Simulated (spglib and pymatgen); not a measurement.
This cell was written in a non-standard basis with a shifted origin.

```
Nb2CuTe4
1.0
   -2.18168     3.68384     7.01177
    4.58643     0.00000     7.01177
    4.58643     3.68384     7.01177
Cu Nb Te
1 2 4
Cartesian
  6.21019   6.47520  18.51710
  1.08559   2.79136   8.53192
  5.35982   0.94944   8.60470
  3.70498   2.79136   7.07214
  5.01986   4.63328  13.57268
  5.94322   2.79136  10.58918
  2.75731   4.63328  10.01870
```

Task: Find the space group, the conventional cell and the occupied Wyckoff positions.

Result: Monoclinic, point group m, Pearson symbol mP7; the primitive cell holds 7 atoms. Sites, in one of the equivalent choices of origin:

Space group Pm (No. 6); a = 6.7681 Å, b = 3.6838 Å, c = 7.3433 Å, α = γ = 90.00°, β = 107.28°

| atom | site | symmetry | x | y | z |
|---|---|---|---|---|---|
| Nb | 1a | m | 0.1838 | 0.0000 | 0.9951 |
| Nb | 1b | m | 0.8187 | 0.5000 | 0.0055 |
| Cu | 1a | m | 0.4000 | 0.0000 | 0.4192 |
| Te | 1a | m | 0.9961 | 0.0000 | 0.2885 |
| Te | 1b | m | 0.9968 | 0.5000 | 0.7140 |
| Te | 1a | m | 0.5037 | 0.0000 | 0.7869 |
| Te | 1b | m | 0.4991 | 0.5000 | 0.2071 |

Structure: Materials Project mp-1220695, relaxed with DFT. By spglib and pymatgen, symprec 0.01 Å.
